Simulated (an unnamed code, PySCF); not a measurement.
The pair A = PH3 (SMILES P) (first 4 atoms), B = C3H4 (SMILES C=C=C); geometry from B3LYP-D3(BJ)/def2-TZVP.
(charge 0, multiplicity 1):
```xyz
11

P      0.19086     0.82463     0.77257
H      0.84384     0.36110    -0.40095
H      1.36086     0.73695     1.56701
H     -0.26349    -0.46667     1.13829
C     -0.85235     1.01298     4.19454
C     -0.10031    -0.04329     4.28953
C      0.65470    -1.09846     4.36981
H     -1.90725     0.93423     3.95876
H     -0.44849     2.00756     4.34393
H      0.79388    -1.62326     5.30793
H      1.17001    -1.48610     3.49831
```

Frozen-core correlation. Rows in 6-31G* carry no dispersion term and start afresh at each structure (6-31G* with six Cartesian d functions).

Run with the unnamed code (Gaussian orbitals); PySCF for 6-31G* rows. Values without a source in brackets are computed.

Total energies (hartree), monomers frozen at their geometry in the pair:

| structure | B3LYP/6-31G* | B3LYP/def2-TZVPPD | MP2/aug-cc-pV(D+d)Z |
|---|---|---|---|
| AB | -459.7980007 | -459.8870336 | -458.9045683 |
| A in the pair's basis | -343.1405241 | -343.1778548 | -342.6203011 |
| B in the pair's basis | -116.6586407 | -116.7101402 | -116.2817561 |
| A | -343.1402307 | -343.1777765 | -342.6196256 |
| B | -116.6574761 | -116.7100743 | -116.2809772 |

Work out the interaction energy without and with the counterpoise correction, and the superposition error, for each level.


E(AB) − E(A) − E(B), times 627.509 kcal/mol, with the monomers in their own basis and then in the pair's basis:
- B3LYP/6-31G*: -0.18 uncorrected, 0.73 corrected; the monomers gain 0.91 kcal/mol from borrowed functions
- B3LYP/def2-TZVPPD: 0.51 uncorrected, 0.60 corrected; the monomers gain 0.09 kcal/mol from borrowed functions
- MP2/aug-cc-pV(D+d)Z: -2.49 uncorrected, -1.58 corrected; the monomers gain 0.91 kcal/mol from borrowed functions

The unnamed code is a first-principles code.
